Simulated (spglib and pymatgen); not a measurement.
Space group C2/c (No. 15); a = 14.010 Å, b = 5.377 Å, c = 14.913 Å, α = γ = 90.00°, β = 91.15°

```csv
atom,site,symmetry,x,y,z
Ba,8f,1,0.1894,0.0444,0.1216
Mn,4e,2,0.0000,0.5450,0.2500
Mn,4b,-1,0.0000,0.5000,0.0000
Ga,8f,1,0.1193,0.0037,0.8744
F,8f,1,0.3711,0.2012,0.0465
F,8f,1,0.0567,0.4172,0.1285
F,8f,1,0.3355,0.2853,0.2219
F,8f,1,0.0056,0.1105,0.6586
F,8f,1,0.2481,0.0573,0.4106
F,8f,1,0.1201,0.2783,0.2973
F,8f,1,0.0821,0.1708,0.4805
```

Primitive lattice vectors (Å):
```
 7.0050  -2.6885   0.0000
 7.0050   2.6885   0.0000
-0.2999   0.0000  14.9102
```

Question: Give the reciprocal lattice vectors (with 2π) and the volume of the Brillouin zone.

Answer: rows in 1/Å:
```
 0.4485  -1.1685   0.0090
 0.4485   1.1685   0.0090
 0.0000   0.0000   0.4214
```

Zone volume 0.4417 Å⁻³.

Question: How many irreducible k-points remain of a Γ-centred 7×7×3 mesh, with time reversal?

Answer: 44 of 147.

Coordinates from mp-622203 of the Materials Project (computed, not measured). Worked out with spglib and pymatgen to 0.01 Å.
